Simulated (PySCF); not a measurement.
Constitutional and geometric isomers with formula C2H5B. Isolated molecules, 0 K electronic values unless said otherwise. One relaxed conformer stands for each flexible species; it need not be the lowest. Strings in code marks are SMILES.

The T1 excitation (TDA) from two functionals at the same geometries (B3LYP-D3(BJ)/def2-TZVP), both in PySCF: PBE-D3(BJ)/def2-TZVP and B3LYP-D3(BJ)/def2-TZVP. B3LYP has the VWN-RPA correlation part, as in Gaussian. Excitations are Tamm–Dancoff values on a coarser integration grid. The basis has no diffuse functions, so Rydberg states are missing or too high.

```tsv
species	PBE-D3(BJ)/def2-TZVP (eV)
`[H]/B=C/C`	2.39
`C=BC`	3.01
`BC=C`	3.59
`B1CC1`	3.32
```

Q: What does B3LYP-D3(BJ)/def2-TZVP give for each?

A: 
- `[H]/B=C/C`: 2.49
- `C=BC`: 3.10
- `BC=C`: 3.62
- `B1CC1`: 3.54
Over these rows, drawn at random from the members with no instability flagged (it was tested for open shells, ions and some series alone), PBE minus B3LYP-D3(BJ): mean -0.11 eV, from -0.22 eV to -0.03 eV.
